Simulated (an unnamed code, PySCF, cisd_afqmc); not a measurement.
System: AlH2, charge 0, doublet. AlH2 (SMILES [AlH2], doublet).
B3LYP-D3(BJ)/def2-TZVP minimum from the unnamed code:
```xyz
3

Al     0.0874     0.0163     0.0646
H     -0.3521    -1.4588    -0.3706
H     -0.7845     1.2463    -0.4697
```
Charge 0, spin multiplicity 2.

Atomisation energy term by term, kcal/mol (programs: unnamed code, cisd_afqmc). UHF or UKS for unpaired electrons; spin-orbit terms are left out. Correlated methods leave the cores frozen. Rows without X2C or -DK are non-relativistic. AFQMC is phaseless with a CISD trial state; ± is one standard error, without the phaseless bias. Outlying blocks are dropped, and bars are widened where a walk drifts. Over all cases where full CI ran beside it in this data, AFQMC minus full CI had a median of +0.1 mEh and passed +0.4 mEh in a tenth of the cases. CBS(X,Y): correlation extrapolated as X^-3, Hartree-Fock from the larger set (Q,5: extrapolated as (X+1)exp(-9√X)). A bracket is a step between two methods taken in the basis named. 'core' is core correlation in cc-pwCVTZ (1s frozen past Ne), 'X2C' scalar relativity in cc-pVTZ-DK, both at CCSD(T). Full CI freezes restricted core orbitals, also for open shells; the composite that ends in it estimates full CI at the basis-set limit. For partners of very few electrons the exact lower level stands in for a higher one. The spin of H2Al ([AlH2], doublet) was assumed, and the state is the lowest solution found for it.

| term | basis | kcal/mol |
|---|---|---|
| Hartree-Fock | CBS(cc-pV(Q+d)Z,cc-pV(5+d)Z) | 100.40 |
| CCSD correlation | CBS(cc-pV(Q+d)Z,cc-pV(5+d)Z) | 24.47 |
| (T) | CBS(cc-pV(Q+d)Z,cc-pV(5+d)Z) | 0.29 |
| CCSDT(Q) - CCSD(T) | cc-pV(5+d)Z | 0.05 |
| FCI - CCSDT(Q) | cc-pV(T+d)Z | 0.00 |
| core correlation | cc-pwCVTZ | -0.92 |
| scalar relativity | X2C, cc-pVTZ-DK | -0.34 |
| minus zero-point energy | Hessian by PySCF at B3LYP-D3(BJ)/def2-TZVP | -6.34 |
| sum: D0 |  | 117.6 |

The step beyond CCSD(T) by other levels: FCI in cc-pV(D+d)Z 0.05; CCSDTQ in cc-pV(D+d)Z 0.06; AFQMC/CISD in cc-pV(D+d)Z 0.02 ± 0.07; CCSDT(Q) in cc-pV(D+d)Z 0.06; FCI in cc-pV(T+d)Z 0.03; CCSDTQ in cc-pV(T+d)Z 0.04; CCSDT(Q) in cc-pV(T+d)Z 0.03; CCSDT(Q) in cc-pV(Q+d)Z 0.05 kcal/mol.
